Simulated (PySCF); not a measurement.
Gas-phase reaction: GeBr2 + Cl2 → GeCl2 + Br2

Computed with PySCF and rigid-rotor harmonic-oscillator thermochemistry at 1 bar. † marks an energy on the PBE0/def2-TZVP geometry and frequencies; other levels use their own. CCSD(T) freezes the core. 6-31G* has spherical d functions here. All species are closed-shell singlets. B3LYP is the form with VWN-RPA correlation. Br, Ge: all electrons, no relativistic terms. CCSD(T) isn't extrapolated to the basis-set limit; its ΔH°(298 K) is -69.5 kJ in def2-SVP and -63.6 kJ in def2-TZVPP. The harmonic model lacks anharmonicity and excited electronic states, which grow with temperature; levels with a mode under 35 cm⁻¹ are left out. Soft modes under 120 cm⁻¹ make the harmonic entropy rough for GeBr2.

ΔH° and ΔS° at 298 K: B3LYP/6-31G* -74 kJ, -1 J/K; BLYP/def2-TZVP† -63 kJ, -1 J/K; CCSD(T)/def2-TZVPP† -64 kJ, -1 J/K; HF/def2-TZVP† -71 kJ, -1 J/K.

### Question
With the heat capacities included, give log10 K (1 bar) at 500, 600, 800, 1400, 1800 K from B3LYP/6-31G*, BLYP/def2-TZVP†, CCSD(T)/def2-TZVPP†, HF/def2-TZVP†.

### Answer
```json
[
 {"T (K)": "500", "B3LYP/6-31G*": "7.6", "BLYP/def2-TZVP†": "6.6", "CCSD(T)/def2-TZVPP†": "6.6", "HF/def2-TZVP†": "7.3"},
 {"T (K)": "600", "B3LYP/6-31G*": "6.4", "BLYP/def2-TZVP†": "5.5", "CCSD(T)/def2-TZVPP†": "5.5", "HF/def2-TZVP†": "6.1"},
 {"T (K)": "800", "B3LYP/6-31G*": "4.7", "BLYP/def2-TZVP†": "4.1", "CCSD(T)/def2-TZVPP†": "4.1", "HF/def2-TZVP†": "4.6"},
 {"T (K)": "1400", "B3LYP/6-31G*": "2.7", "BLYP/def2-TZVP†": "2.3", "CCSD(T)/def2-TZVPP†": "2.3", "HF/def2-TZVP†": "2.6"},
 {"T (K)": "1800", "B3LYP/6-31G*": "2.1", "BLYP/def2-TZVP†": "1.8", "CCSD(T)/def2-TZVPP†": "1.8", "HF/def2-TZVP†": "2.0"}
]
```
